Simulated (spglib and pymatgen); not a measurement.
## Zn8Cu5: one structure

Space group I-43m (No. 217); a = 8.7445 Å, b = 8.7445 Å, c = 8.7445 Å, α = 90.00°, β = 90.00°, γ = 90.00°

```json
[
 {"atom": "Zn", "site": "8c", "symmetry": ".3m", "x": "0.1095", "y": "0.1095", "z": "0.1095"},
 {"atom": "Zn", "site": "24g", "symmetry": "..m", "x": "0.0347", "y": "0.3135", "z": "0.3135"},
 {"atom": "Cu", "site": "8c", "symmetry": ".3m", "x": "0.3276", "y": "0.3276", "z": "0.3276"},
 {"atom": "Cu", "site": "12e", "symmetry": "2.mm", "x": "0.0000", "y": "0.0000", "z": "0.3557"}
]
```

Primitive lattice vectors (Å):
```
-4.3722   4.3722   4.3722
 4.3722  -4.3722   4.3722
 4.3722   4.3722  -4.3722
```

**Question.** Compute the reciprocal basis b1, b2, b3 (a_i·b_j = 2π δ_ij).

**Answer.** rows in 1/Å:
```
0.0000  0.7185  0.7185
0.7185  0.0000  0.7185
0.7185  0.7185  0.0000
```

Zone volume 0.7419 Å⁻³.

**Question.** Reduce the Γ-centred 7×7×7 Monkhorst–Pack mesh by symmetry and time reversal: how many points are left?

**Answer.** 20 of 343.

**Question.** Give a standard band path and its points in this reciprocal basis.

**Answer.** One answer among several that fit: the path of Hinuma et al. (seekpath, lattice type cI1): Γ–H, H–N, N–Γ, Γ–P, P–H, P–N.

```tsv
point	k1	k2	k3
Γ	0.0000	0.0000	0.0000
H	0.5000	-0.5000	0.5000
N	0.0000	0.0000	0.5000
P	0.2500	0.2500	0.2500
```

The structure is the DFT-relaxed one (GGA, GGA+U or r2SCAN) of Materials Project entry mp-1368. Worked out with spglib and pymatgen to 0.01 Å.
